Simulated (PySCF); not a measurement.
Gas-phase reaction: Ge2O2 + 2 I2 = 2 GeI2 + 2 O

Computed with PySCF and rigid-rotor harmonic-oscillator thermochemistry at 1 bar. † marks an energy on the PBE0/def2-TZVP geometry and frequencies. Open shells (unrestricted): O (multiplicity 3, electronic degeneracy 9); the rest are closed-shell singlets. Spin-orbit splitting is ignored; it lowers the true energy and changes the entropy of O. B3LYP is the form with VWN-RPA correlation. I: scalar-relativistic def2 core potential, no spin-orbit coupling. Ge: all electrons, no relativistic terms. Ge2O2: computed as isolated molecules; such fragments, hydroxides, amides, oligomers or adducts are transient or little studied in the gas. The harmonic model lacks anharmonicity and excited electronic states, which grow with temperature; levels with a mode under 35 cm⁻¹ are left out. Soft modes under 120 cm⁻¹ make the harmonic entropy rough for GeI2.

ΔH° and ΔS° at 298 K: B3LYP/def2-TZVP† 709 kJ, 175 J/K; BLYP/def2-TZVP† 747 kJ, 175 J/K; HF/def2-TZVP† 286 kJ, 175 J/K; PBE/def2-TZVP† 767 kJ, 175 J/K.

Question: With the heat capacities included, give log10 K (1 bar) at 600, 1200, 1400, 1800, 2000 K from B3LYP/def2-TZVP†, BLYP/def2-TZVP†, HF/def2-TZVP†, PBE/def2-TZVP†.

Answer: 
| T (K) | B3LYP/def2-TZVP† | BLYP/def2-TZVP† | HF/def2-TZVP† | PBE/def2-TZVP† |
|---|---|---|---|---|
| 600 | -52.4 | -55.7 | -15.6 | -57.5 |
| 1200 | -21.4 | -23.0 | -3.0 | -23.9 |
| 1400 | -17.0 | -18.4 | -1.2 | -19.1 |
| 1800 | -11.0 | -12.1 | 1.2 | -12.7 |
| 2000 | -9.0 | -10.0 | 2.1 | -10.5 |
